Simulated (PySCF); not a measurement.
C5H9N, SMILES C#CCCNC.

Geometry optimised at B3LYP-D3(BJ)/def2-SVP. The values are those of a single conformer.

Vertical ionisation energy (IE) and electron affinity (EA) in eV. Rows of orbital energies are one-electron estimates. Where ΔSCF, EOM or ADC give a negative EA the extra electron is unbound and the value depends on the basis.

```
level                                          IE     EA
-------------------------------------------  ----  -----
−ε(HOMO), −ε(LUMO), B3LYP/def2-TZVP (PySCF)  6.39  -0.57
−ε(HOMO), −ε(LUMO), PBE/def2-TZVP (PySCF)    5.19   0.03
```
